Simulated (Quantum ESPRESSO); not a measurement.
KRb2GaF6, space group Fm-3m (No. 225):

```xyz
10
Lattice="0.0000 4.3785 4.3785 4.3785 0.0000 4.3785 4.3785 4.3785 0.0000" Properties=species:S:1:pos:R:3 pbc="T T T"
K      4.3785     4.3785     4.3785
Rb     6.5678     6.5678     6.5678
Rb     2.1893     2.1893     2.1893
Ga     0.0000     0.0000     0.0000
F      4.3785     6.8607     4.3786
F      4.3785     1.8964     4.3785
F      1.8964     4.3785     4.3785
F      6.8607     4.3785     4.3785
F      4.3785     4.3785     6.8607
F      4.3785     4.3785     1.8964
```
The cell comes from the Materials Project (a computed structure). It is KRb2GaF6 in Fm-3m; whether this form has been observed was not checked. Stability against distortions was not tested. Forces on the atoms reach 0.33 eV/Å at this level.

```csv
site,Wyckoff letter,site symmetry
K,b,m-3m
Rb,c,-43m
Ga,a,m-3m
F,e,4mm
```

Cores are frozen. Against all-electron runs on small test molecules, this scheme's |Vzz| missed by −6 to +4 % (−29 % in KF) on F.

Q: Where does symmetry force the field gradient to vanish or to be axial, and what does PBE PAW (JTH datasets; density from pw.x of a modified build of Quantum ESPRESSO, gradients reconstructed from it by a script) give?

A: 
```csv
site,by symmetry,Vzz (a.u.),η_Q
K,vanishes (cubic site),0,–
Rb,vanishes (cubic site),0,–
Ga,vanishes (cubic site),0,–
F,"axial, η = 0 (an axis of order 3 or more)",0.809,0.00
```
